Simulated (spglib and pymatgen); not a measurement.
# BPd2: one structure

Space group Pnnm (No. 58); a = 4.718 Å, b = 5.140 Å, c = 3.151 Å, α = 90.00°, β = 90.00°, γ = 90.00°

| atom | site | symmetry | x | y | z |
|---|---|---|---|---|---|
| B | 2a | ..2/m | 0.0000 | 0.0000 | 0.0000 |
| Pd | 4g | ..m | 0.2548 | 0.3442 | 0.0000 |

Task: List the spots of the zero-order Laue zone for the beam along [1 -1 0].

Result: one of each Friedel pair, out to 0.99 1/Å (kinematic intensities, thin crystal, no double diffraction; above 0.5 % of the strongest):

```json
[
 {"hkl": "110", "g (1/Å)": "0.288", "d (Å)": "3.476", "I (%)": "6.1"},
 {"hkl": "111", "g (1/Å)": "0.428", "d (Å)": "2.335", "I (%)": "100"},
 {"hkl": "1 1 -1", "g (1/Å)": "0.428", "d (Å)": "2.335", "I (%)": "100"},
 {"hkl": "220", "g (1/Å)": "0.575", "d (Å)": "1.738", "I (%)": "22"},
 {"hkl": "002", "g (1/Å)": "0.635", "d (Å)": "1.576", "I (%)": "94"},
 {"hkl": "112", "g (1/Å)": "0.697", "d (Å)": "1.435", "I (%)": "0.8"},
 {"hkl": "1 1 -2", "g (1/Å)": "0.697", "d (Å)": "1.435", "I (%)": "0.8"},
 {"hkl": "222", "g (1/Å)": "0.857", "d (Å)": "1.167", "I (%)": "8.5"},
 {"hkl": "2 2 -2", "g (1/Å)": "0.857", "d (Å)": "1.167", "I (%)": "8.5"},
 {"hkl": "330", "g (1/Å)": "0.863", "d (Å)": "1.159", "I (%)": "1.2"},
 {"hkl": "331", "g (1/Å)": "0.920", "d (Å)": "1.087", "I (%)": "1.4"},
 {"hkl": "3 3 -1", "g (1/Å)": "0.920", "d (Å)": "1.087", "I (%)": "1.4"},
 {"hkl": "113", "g (1/Å)": "0.994", "d (Å)": "1.006", "I (%)": "19"},
 {"hkl": "1 1 -3", "g (1/Å)": "0.994", "d (Å)": "1.006", "I (%)": "19"}
]
```

The structure is the DFT-relaxed one (GGA, GGA+U or r2SCAN) of Materials Project entry mp-7424. By spglib and pymatgen, symprec 0.01 Å.
